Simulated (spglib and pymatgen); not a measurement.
A powder of Hf$_{5}$NiSn$_{3}$ is hexagonal.

Simulated powder pattern, Ag Kα, λ = 0.560885 Å (kinematic, ideal powder, no thermal factors, no anomalous dispersion; the 18 strongest lines at most, above 1 %, up to 2θ = 30°):

| 2θ (°) | I/Imax (%) |
|---|---|
| 11.00 | 10 |
| 11.46 | 22 |
| 11.82 | 11 |
| 12.71 | 95 |
| 13.00 | 64 |
| 13.32 | 100 |
| 16.58 | 11 |
| 18.65 | 30 |
| 19.72 | 17 |
| 19.91 | 14 |
| 20.16 | 28 |
| 20.59 | 17 |
| 22.10 | 12 |
| 22.80 | 9.2 |
| 24.43 | 11 |
| 24.88 | 11 |
| 25.21 | 8.8 |
| 25.72 | 19 |

Question: Assign Miller indices and find the cell.

Answer: Centring P, a = b = 8.584 Å, c = 5.854 Å, α = β = 90.00°, γ = 120.00°. Lines: 11.00° (0002), 11.46° (2 1 -3 0), 11.82° (1 0 -1 2), 12.71° (2 1 -3 1), 13.00° (3 0 -3 0), 13.32° (1 1 -2 2), 16.58° (3 1 -4 1), 18.65° (2 2 -4 2), 19.72° (3 2 -5 1), 19.91° (4 1 -5 0), 20.16° (2 1 -3 3), 20.59° (4 0 -4 2), 22.10° (0004), 22.80° (4 1 -5 2), 24.43° (5 0 -5 2), 24.88° (5 1 -6 1), 25.21° (3 3 -6 2), 25.72° (3 0 -3 4). The structure behind the pattern has space group P6₃/mcm (No. 193); the lines alone need not fix it.

Structure: Materials Project mp-1212523, relaxed with DFT. By spglib and pymatgen, symprec 0.01 Å.
